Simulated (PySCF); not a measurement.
B3LYP has the VWN-RPA correlation part, as in Gaussian. Delta-SCF ions had no search for a lower state. 

Z-matrix (Å, degrees):
```
C
C 1 1.3658
H 1 1.1015 2 126.38
H 2 1.1104 1 108.81 3 0.00
C 1 1.4443 3 113.49 2 -179.99
O 5 1.2332 1 127.54 3 0.01
H 5 1.1119 6 119.83 1 -180.00
```
Charge -1, spin multiplicity 1.

Q: What total energy, vertical detachment energy (Delta-SCF) and HOMO does B3LYP-D3(BJ)/def2-TZVPD (PySCF) give?

A: 
```
Quantity                                      Result
--------------------------------------  ------------
total energy                            -191.3775 Ha
vertical detachment energy (Delta-SCF)       2.30 eV
HOMO                                        -0.09 eV
```
